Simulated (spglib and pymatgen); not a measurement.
```yaml
crystal:
  lattice:
    - [5.10479, 0.00000, 0.00000]
    - [-2.55240, 4.42088, 0.00000]
    - [0.00000, 0.00000, 4.73055]
  atoms:
    - { symbol: Ti, position: [0.66886, 0.66886, 0.26073] }
    - { symbol: Ti, position: [0.33114, 0.33114, 0.73927] }
    - { symbol: Ti, position: [0.33114, 0.00000, 0.26073] }
    - { symbol: Ti, position: [0.66886, 0.00000, 0.73927] }
    - { symbol: Ti, position: [0.00000, 0.33114, 0.26073] }
    - { symbol: Ti, position: [0.00000, 0.66886, 0.73927] }
    - { symbol: O, position: [0.00000, 0.00000, 0.00000] }
```

Question: Give the reciprocal lattice vectors (with 2π) and the volume of the Brillouin zone.

Answer: rows in 1/Å:
```
1.2308  0.7106  0.0000
0.0000  1.4213  0.0000
0.0000  0.0000  1.3282
```

Zone volume 2.323 Å⁻³.

Question: How many irreducible k-points remain of a Γ-centred 10×10×9 mesh, with time reversal?

Answer: 102 of 900.

Coordinates from mp-882 of the Materials Project (computed, not measured). Analysis: spglib and pymatgen, 0.01 Å.
